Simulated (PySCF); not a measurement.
Gas-phase reaction: 3 GaH + 5 C₃H₆ (propylene) = 3 Ga(CH₃)₃ + 3 C₂H₂ (acetylene)

Method: PySCF energies plus ideal-gas RRHO corrections (1 bar). † marks an energy on the PBE0/def2-TZVP geometry and frequencies; other levels use their own. CCSD(T) freezes the core. 6-31G* has spherical d functions here. All species are closed-shell singlets. B3LYP is the form with VWN-RPA correlation. Ga: all electrons, no relativistic terms. Methyl groups turn as free rotors in Ga(CH₃)₃. GaH: computed as isolated molecules; such fragments, hydroxides, amides, oligomers or adducts are transient or little studied in the gas. CCSD(T) isn't extrapolated to the basis-set limit. The harmonic model lacks anharmonicity and excited electronic states, which grow with temperature; levels with a mode under 35 cm⁻¹ are left out. Internal rotation in C₃H₆ (propylene) is treated as a harmonic vibration of one conformer, which makes the entropy rough.

| level | ΔE electronic, kJ | ΔH°(298 K), kJ | ΔS°(298 K), J/K | ΔG°(2500 K), kJ |
|---|---|---|---|---|
| B3LYP/6-31G* | 111 | 89 | -249 | 617 |
| B3LYP/def2-TZVP† | 25 | 1 | -252 | 538 |
| CCSD(T)/def2-SVP† | 11 | -13 | -252 | 523 |
| PBE/def2-SVP | 40 | 22 | -250 | 558 |
| PBE0/def2-QZVP† | -36 | -59 | -252 | 477 |
| PBE0/def2-SVP† | 22 | -2 | -252 | 535 |
| PBE0/def2-TZVP | -28 | -51 | -252 | 485 |
| r2SCAN/def2-TZVP† | -92 | -116 | -252 | 420 |
| LDA/def2-TZVP† | -69 | -92 | -252 | 444 |
ΔH° is lowest at r2SCAN/def2-TZVP† and highest at B3LYP/6-31G*. No reference value is set beside these.
